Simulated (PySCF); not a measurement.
Gas-phase reaction: 2 SnCl2 + SnO2 ⇌ SnCl4 + Sn2O2

Computed with PySCF and rigid-rotor harmonic-oscillator thermochemistry at 1 bar. † marks an energy on the PBE0/def2-TZVP geometry and frequencies; other levels use their own. All species are closed-shell singlets. B3LYP is the form with VWN-RPA correlation. Sn: scalar-relativistic def2 core potential, no spin-orbit coupling. SnO2, Sn2O2: computed as isolated molecules; such fragments, hydroxides, amides, oligomers or adducts are transient or little studied in the gas. The harmonic model lacks anharmonicity and excited electronic states, which grow with temperature; levels with a mode under 35 cm⁻¹ are left out. Soft modes under 120 cm⁻¹ make the harmonic entropy rough for SnCl2, SnCl4.

ΔH° and ΔS° at 298 K: B3LYP/def2-TZVP† -304 kJ, -186 J/K; BLYP/def2-TZVP† -246 kJ, -186 J/K; HF/def2-TZVP† -419 kJ, -186 J/K; PBE/def2-SVP -311 kJ, -183 J/K; r2SCAN/def2-TZVP† -341 kJ, -186 J/K; ωB97M-V/def2-TZVP† -384 kJ, -186 J/K.

With the heat capacities included, give log10 K (1 bar) at 600, 1200, 1400, 2000, 2500 K from B3LYP/def2-TZVP†, BLYP/def2-TZVP†, HF/def2-TZVP†, PBE/def2-SVP, r2SCAN/def2-TZVP†, ωB97M-V/def2-TZVP†.


```tsv
T (K)	B3LYP/def2-TZVP†	BLYP/def2-TZVP†	HF/def2-TZVP†	PBE/def2-SVP	r2SCAN/def2-TZVP†	ωB97M-V/def2-TZVP†
600	16.9	11.8	26.8	17.6	20.1	23.8
1200	3.9	1.3	8.9	4.4	5.5	7.3
1400	2.1	-0.1	6.3	2.5	3.5	5.0
2000	-1.2	-2.7	1.8	-0.8	-0.2	0.9
2500	-2.6	-3.8	-0.2	-2.3	-1.8	-1.0
```
